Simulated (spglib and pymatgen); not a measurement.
## Tb2InCu2 in P4/mbm

```cif
data_Cu4In2Tb4
_chemical_formula_sum 'Tb4 In2 Cu4'
_space_group_name_H-M_alt 'P4/mbm'
_space_group_IT_number 127
_space_group_name_Hall '-P 4 2ab'
_cell_length_a 7.46899
_cell_length_b 7.46899
_cell_length_c 3.77372
_cell_angle_alpha 90.000
_cell_angle_beta 90.000
_cell_angle_gamma 90.000
loop_
_atom_site_label
_atom_site_type_symbol
_atom_site_symmetry_multiplicity
_atom_site_Wyckoff_symbol
_atom_site_fract_x
_atom_site_fract_y
_atom_site_fract_z
_atom_site_occupancy
Tb1 Tb 4 h 0.17283 0.32717 0.50000 1
In1 In 2 a 0.00000 0.00000 0.00000 1
Cu1 Cu 4 g 0.38009 0.11991 0.00000 1
```

### Question
Decompose the zone-centre vibrations into irreducible representations and say which are IR or Raman active.

### Answer
Point group 4/mmm, 10 atoms in the primitive cell, 30 modes. Γ = 2A1g + 2A2g + 2B1g + 2B2g + 2Eg + A1u + 3A2u + 2B1u + 6Eu. Acoustic: A2u + Eu. IR active: 2A2u + 5Eu. Raman active: 2A1g + 2B1g + 2B2g + 2Eg. Silent: 2A2g + A1u + 2B1u. (Labels as in phonopy's character tables, standard setting.)

The structure is the DFT-relaxed one (GGA, GGA+U or r2SCAN) of Materials Project entry mp-1079779. (spglib and pymatgen; tolerance 0.01 Å.)
